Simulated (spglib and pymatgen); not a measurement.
Space group Pnma (No. 62); a = 6.894 Å, b = 4.489 Å, c = 5.483 Å, α = β = γ = 90.00°

```tsv
atom	site	symmetry	x	y	z
Er	4c	.m.	0.1822	0.2500	0.6412
Pt	4c	.m.	0.0435	0.2500	0.1561
```

Question: Generate every atomic position in the conventional cell.

Answer: 8 atoms, in fractional coordinates:

| atom | x | y | z |
|---|---|---|---|
| Er | 0.1822 | 0.2500 | 0.6412 |
| Er | 0.3178 | 0.7500 | 0.1412 |
| Er | 0.6822 | 0.2500 | 0.8588 |
| Er | 0.8178 | 0.7500 | 0.3588 |
| Pt | 0.0435 | 0.2500 | 0.1561 |
| Pt | 0.4565 | 0.7500 | 0.6561 |
| Pt | 0.5435 | 0.2500 | 0.3439 |
| Pt | 0.9565 | 0.7500 | 0.8439 |

Structure: Materials Project mp-1025444, relaxed with DFT. Analysis: spglib and pymatgen, 0.01 Å.
